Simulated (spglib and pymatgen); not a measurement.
# ScCo3B2 structure problem

A powder of ScCo$_{3}$B$_{2}$ is hexagonal.

Simulated powder pattern, Cu Kα1, λ = 1.54056 Å (kinematic, ideal powder, no thermal factors, no anomalous dispersion; the 18 strongest lines at most, above 1 %, up to 2θ = 90°):

```csv
2θ (°),I/Imax (%)
21.05,9.4
30.43,27
37.30,59
42.86,100
48.55,39
53.47,45
57.80,1.0
63.33,11
66.73,19
74.84,9.5
78.52,17
79.52,27
86.48,7.3
```

Problem. Index the lines and give the lattice centring and cell parameters.

Solution. Centring P, a = 4.869 Å, b = 4.869 Å, c = 2.935 Å, α = 90.00°, β = 90.00°, γ = 120.00°. Lines: 21.05° (1 0 -1 0), 30.43° (0001), 37.30° (1 0 -1 1), 42.86° (2 0 -2 0), 48.55° (1 1 -2 1), 53.47° (2 0 -2 1), 57.80° (2 1 -3 0), 63.33° (0002), 66.73° (2 1 -3 1), 74.84° (3 0 -3 1), 78.52° (2 2 -4 0), 79.52° (2 0 -2 2), 86.48° (2 2 -4 1). The structure behind the pattern has space group P6/mmm (No. 191); the lines alone need not fix it.

The structure is the DFT-relaxed one (GGA, GGA+U or r2SCAN) of Materials Project entry mp-4938. (spglib and pymatgen; tolerance 0.01 Å.)
